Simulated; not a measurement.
Surface: Si(100) surface of dimers buckled in the p(2x2) pattern, one row of 4 dimers, 5 layers, bottom layer H-capped and fixed; cell 7.7 x 15.3 Å; about 6 Å thick over its heavy atoms, 24 atoms held; the lower dihydride is canted and the layers over it are shifted sideways by a few tenths of an Å, alike in all states. These are PBE-D3(BJ) (plane waves to 420 eV, PAW) values and carry that method's errors. k mesh 2 x 1 x 1. The slab states are spin-polarised. No spin-orbit coupling. A thicker slab, a larger cell or a denser mesh can move such energies by a tenth of an eV or more. Energies are static: no zero-point or thermal part.

Step: Br adatom hops along the dimer row. Start, atoms near the reaction:

```
atom    x (Å)   y (Å)  z (Å)
------  -----  ------  -----
Si(7)   4.695   6.306  6.418
Si(28)  1.766   8.324  7.576
Si(29)  2.002  12.180  7.182
Si(30)  4.165   8.313  7.532
Si(31)  4.231  12.129  7.892
Si(34)  4.687  10.314  6.411
Si(35)  4.698  13.943  6.417
Si(37)  2.886  13.946  4.890
Br(a0)  5.010   8.285  9.632
```

An image on its path:

```
atom    x (Å)   y (Å)  z (Å)
------  -----  ------  -----
Si(7)   4.694   6.403  6.537
Si(28)  1.483   8.322  7.977
Si(29)  1.615  12.130  7.286
Si(30)  3.867   8.408  7.572
Si(31)  3.908  12.086  7.172
Si(34)  4.666  10.127  6.203
Si(35)  4.737  14.096  6.379
Si(37)  2.838  13.932  4.912
Br(a0)  4.691   9.391  9.509
```

**Question.** Which atoms feel the largest forces, and does the image come before the top or after it?

**Answer.** 
| atom | Fx | Fy | Fz (eV/Å) |
|---|---|---|---|
| Br(a0) | 0.12 | -0.40 | 0.12 |
| Si(29) | 0.03 | 0.00 | -0.11 |
| Si(30) | 0.06 | -0.02 | 0.08 |
The image lies before the top, +0.52 eV over the start.
